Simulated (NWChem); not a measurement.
Species: CH$_{6}$F$_{2}$N$_{2}$Si; SMILES N[Si](N)(F)CF

```xyz
12

N      1.6248    -0.0153    -0.5239
Si     0.0584     0.4203     0.0015
N     -0.5568     1.6678    -0.9974
F     -0.0610     1.0237     1.5036
C     -0.8959    -1.2194     0.0260
F     -0.0602    -2.2098     0.5863
H      1.9705    -0.9300    -0.2584
H      2.3680     0.6672    -0.6034
H     -0.4491     1.6671    -2.0017
H     -1.2230     2.3521    -0.6679
H     -1.1743    -1.5490    -0.9839
H     -1.8143    -1.1691     0.6251
```
Atoms are numbered in this order, from 1.

All runs: NWChem. Pople sets run with spherical d functions. All runs use the structure optimised with B3LYP/6-31G* (spherical d). Level: B3LYP/6-31G* with SMD (1 M gas to 1 M solution), gas-phase geometry. Reactions with the solvent are ignored.

Q: What does the run give for solvent water? Quantities: solvation free energy (kcal/mol); cavity-dispersion-structure term (kcal/mol); dipole in solution (D).

A: 
```
Property                                     Result
-------------------------------------------  ------
solvation free energy (kcal/mol)               -4.1
cavity-dispersion-structure term (kcal/mol)     5.2
dipole in solution (D)                         3.14
```
